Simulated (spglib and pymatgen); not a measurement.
```cif
data_Na16Se40Si16
_chemical_formula_sum 'Na16 Si16 Se40'
_space_group_name_H-M_alt 'Cmcm'
_space_group_IT_number 63
_space_group_name_Hall '-C 2c 2'
_cell_length_a 13.35973
_cell_length_b 13.31314
_cell_length_c 10.96174
_cell_angle_alpha 90.000
_cell_angle_beta 90.000
_cell_angle_gamma 90.000
loop_
_atom_site_label
_atom_site_type_symbol
_atom_site_symmetry_multiplicity
_atom_site_Wyckoff_symbol
_atom_site_fract_x
_atom_site_fract_y
_atom_site_fract_z
_atom_site_occupancy
Na1 Na 8 g 0.32860 0.25010 0.25000 1
Na2 Na 8 e 0.14820 0.00000 0.00000 1
Si1 Si 8 g 0.13560 0.44960 0.25000 1
Si2 Si 8 f 0.00000 0.25380 0.08280 1
Se1 Se 8 g 0.22840 0.04290 0.25000 1
Se2 Se 8 f 0.00000 0.15760 0.58150 1
Se3 Se 4 c 0.00000 0.15180 0.25000 1
Se4 Se 16 h 0.14280 0.35040 0.07830 1
Se5 Se 4 c 0.00000 0.55300 0.25000 1
```

Q: Do the factor-group analysis of the Γ-point phonons.

A: Point group mmm, 36 atoms in the primitive cell, 108 modes. Γ = 16Ag + 15B1g + 10B2g + 13B3g + 9Au + 14B1u + 17B2u + 14B3u. Acoustic: B1u + B2u + B3u. IR active: 13B1u + 16B2u + 13B3u. Raman active: 16Ag + 15B1g + 10B2g + 13B3g. Silent: 9Au. (Labels as in phonopy's character tables, standard setting.)

Coordinates from mp-18562 of the Materials Project (computed, not measured). Worked out with spglib and pymatgen to 0.01 Å.
